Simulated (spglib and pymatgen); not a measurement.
Space group P6₃mc (No. 186); a = 9.455 Å, b = 9.455 Å, c = 7.456 Å, α = 90.00°, β = 90.00°, γ = 120.00°

| atom | site | symmetry | x | y | z |
|---|---|---|---|---|---|
| Li | 6c | .m. | 0.3345 | 0.1673 | 0.2101 |
| Li | 2b | 3m. | 0.3333 | 0.6667 | 0.3357 |
| Gd | 6c | .m. | 0.0266 | 0.5133 | 0.0052 |
| Gd | 2a | 3m. | 0.0000 | 0.0000 | 0.4984 |
| Sn | 6c | .m. | 0.1667 | 0.3335 | 0.2723 |
| Sn | 2b | 3m. | 0.6667 | 0.3333 | 0.2317 |

In the conventional cell, repeated periodically, the Li atom at (0.3333, 0.6667, 0.3357) of the first cell is removed; no atom relaxes.

Give the symmetry of the changed crystal and its independent sites.

Trigonal, point group 3m (order 6, from 12), Pearson symbol hP23. Sites in one of the equivalent settings:

Space group P3m1 (No. 156); a = 9.455 Å, b = 9.455 Å, c = 7.456 Å, α = 90.00°, β = 90.00°, γ = 120.00°

```json
[
 {"atom": "Li", "site": "3d", "symmetry": ".m.", "x": "0.1673", "y": "0.3345", "z": "0.7101"},
 {"atom": "Li", "site": "3d", "symmetry": ".m.", "x": "0.3345", "y": "0.1673", "z": "0.2101"},
 {"atom": "Li", "site": "1c", "symmetry": "3m.", "x": "0.6667", "y": "0.3333", "z": "0.8357"},
 {"atom": "Gd", "site": "3d", "symmetry": ".m.", "x": "0.5133", "y": "0.0266", "z": "0.5052"},
 {"atom": "Gd", "site": "3d", "symmetry": ".m.", "x": "0.0266", "y": "0.5133", "z": "0.0052"},
 {"atom": "Gd", "site": "1a", "symmetry": "3m.", "x": "0.0000", "y": "0.0000", "z": "0.4984"},
 {"atom": "Gd", "site": "1a", "symmetry": "3m.", "x": "0.0000", "y": "0.0000", "z": "0.9984"},
 {"atom": "Sn", "site": "3d", "symmetry": ".m.", "x": "0.1667", "y": "0.3335", "z": "0.2723"},
 {"atom": "Sn", "site": "3d", "symmetry": ".m.", "x": "0.3335", "y": "0.1667", "z": "0.7723"},
 {"atom": "Sn", "site": "1b", "symmetry": "3m.", "x": "0.3333", "y": "0.6667", "z": "0.7317"},
 {"atom": "Sn", "site": "1c", "symmetry": "3m.", "x": "0.6667", "y": "0.3333", "z": "0.2317"}
]
```

Coordinates from mp-1191877 of the Materials Project (computed, not measured). Worked out with spglib and pymatgen to 0.01 Å.
